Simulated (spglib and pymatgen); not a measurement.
NaCaBe₂B₂O₆F: monoclinic, a = 4.6693 Å, b = 8.1097 Å, c = 14.3847 Å, α = 90.00°, β = 90.05°, γ = 90.00°.

Problem. Compute d for (021) and (321) and their interplanar angle.

Solution. d(021) = 3.903 Å, d(321) = 1.446 Å, angle between normals 68.2°; both lie in the zone [0 1 -2].

Problem. Compute d for (-2 2 3) and (023) and their interplanar angle.

Solution. d(-2 2 3) = 1.865 Å, d(023) = 3.096 Å, angle between normals 53.0°; both lie in the zone [0 3 -2].

Problem. Compute d for (132) and (213) and their interplanar angle.

Solution. d(132) = 2.224 Å, d(213) = 2.031 Å, angle between normals 41.2°; both lie in the zone [7 1 -5].

Structure: Materials Project mp-1193627, relaxed with DFT. Analysis: spglib and pymatgen, 0.01 Å.
